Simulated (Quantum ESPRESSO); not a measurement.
Field gradients of K₃YCl₆ from a PBE PAW density (pw.x of a modified build of Quantum ESPRESSO, JTH datasets) with the all-electron reconstruction of Petrilli and co-workers, 25 Ha, k-mesh 4×4×4 through Γ:

```xyz
10
Lattice="0.0000 5.6127 5.6127 5.6127 0.0000 5.6127 5.6127 5.6127 0.0000" Properties=species:S:1:pos:R:3 pbc="T T T"
K      8.4191     8.4191     8.4191
K      2.8064     2.8064     2.8064
K      5.6127     5.6127     5.6127
Y      0.0000     0.0000     0.0000
Cl     2.6333     5.6127     5.6127
Cl     8.5922     5.6127     5.6127
Cl     5.6127     2.6333     5.6127
Cl     5.6127     8.5922     5.6127
Cl     5.6127     5.6127     2.6333
Cl     5.6127     5.6127     8.5922
```
Geometry: a computed entry of the Materials Project; it was not checked against measured cells. It is K3YCl6 in Fm-3m; whether this form has been observed was not checked. Stability against distortions was not tested. The run has no spin polarisation.

Vzz is the sum of three terms, each taken along its main axis: the smooth valence density, the ions (nucleus and frozen core) with the augmentation charges of all other spheres, and the all-electron minus smooth density in the atom's own sphere. The split hangs on the datasets.  Cores are frozen. Against all-electron runs on small test molecules, this scheme's |Vzz| missed by −3 to −9 % on Cl.

```json
[
 {"site": "Cl (atoms 5, 6, 7, 8, 9, 10)", "smooth valence density": "-0.251", "ions and other spheres": "0.264", "own sphere": "[?]", "Vzz (a.u.)": "[?]"}
]
```

Question: Fill in the missing entries.

Answer: 
- Cl (atoms 5, 6, 7, 8, 9, 10), own sphere: 0.260
- Cl (atoms 5, 6, 7, 8, 9, 10), Vzz (a.u.): 0.272
